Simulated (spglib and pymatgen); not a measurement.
```yaml
crystal:
  lattice:
    - [0.00000, 5.03904, 5.63073]
    - [2.77088, 0.00000, 5.63073]
    - [2.77088, 5.03904, 0.00000]
  atoms:
    - { symbol: Sr, position: [0.85620, 0.85620, 0.14380] }
    - { symbol: Sr, position: [0.14380, 0.14380, 0.85620] }
    - { symbol: B, position: [0.79293, 0.46379, 0.53621] }
    - { symbol: B, position: [0.20707, 0.53621, 0.46379] }
    - { symbol: B, position: [0.46379, 0.79293, 0.20707] }
    - { symbol: B, position: [0.53621, 0.20707, 0.79293] }
    - { symbol: Rh, position: [0.50000, 0.50000, 0.50000] }
    - { symbol: Rh, position: [0.50000, 0.50000, 0.00000] }
    - { symbol: Rh, position: [0.00000, 0.00000, 0.50000] }
    - { symbol: Rh, position: [0.75000, 0.75000, 0.75000] }
    - { symbol: Rh, position: [0.25000, 0.25000, 0.25000] }
```

Write the same structure as an XYZ file.


```xyz
11
Lattice="0.0000 5.0390 5.6307 2.7709 0.0000 5.6307 2.7709 5.0390 0.0000" Properties=species:S:1:pos:R:3 pbc="T T T"
Sr     2.7709     5.0390     9.6421
Sr     2.7709     5.0390     1.6194
B      2.7709     6.6976     7.0763
B      2.7709     3.3805     4.1852
B      2.7709     3.3805     7.0763
B      2.7709     6.6976     4.1852
Rh     2.7709     5.0390     5.6307
Rh     1.3854     2.5195     5.6307
Rh     1.3854     2.5195     0.0000
Rh     4.1563     7.5586     8.4461
Rh     1.3854     2.5195     2.8154
```

Coordinates from mp-8896 of the Materials Project (computed, not measured). By spglib and pymatgen, symprec 0.01 Å.
